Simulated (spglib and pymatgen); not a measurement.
Space group P4₂/m (No. 84); a = 6.4520 Å, b = 6.4520 Å, c = 6.6185 Å, α = 90.00°, β = 90.00°, γ = 90.00°

| atom | site | symmetry | x | y | z |
|---|---|---|---|---|---|
| Pt | 2e | -4.. | 0.0000 | 0.0000 | 0.2500 |
| Pt | 2d | 2/m.. | 0.5000 | 0.0000 | 0.0000 |
| Pt | 4j | m.. | 0.2559 | 0.4715 | 0.0000 |
| S | 8k | 1 | 0.3070 | 0.1940 | 0.2267 |

The cell is strained by +2 % along [010]; perpendicular directions and fractional coordinates are kept.

Task: Which space group has the crystal after this change?

Result: Monoclinic, point group 2/m (order 4, from 8), Pearson symbol mP16. (No energy is implied.) Sites in one of the equivalent settings:

Space group P2/m (No. 10); a = 6.452 Å, b = 6.619 Å, c = 6.581 Å, α = β = γ = 90.00°

```
atom  site  symmetry       x       y       z
----  ----  --------  ------  ------  ------
Pt      2i         2  0.0000  0.2500  0.0000
Pt      1f       2/m  0.0000  0.5000  0.5000
Pt      1d       2/m  0.5000  0.0000  0.0000
Pt      2n         m  0.5285  0.5000  0.2559
Pt      2m         m  0.2559  0.0000  0.4715
S       4o         1  0.1940  0.2733  0.6930
S       4o         1  0.3071  0.2267  0.1940
```

Structure: Materials Project mp-1205321, relaxed with DFT. By spglib and pymatgen, symprec 0.01 Å.
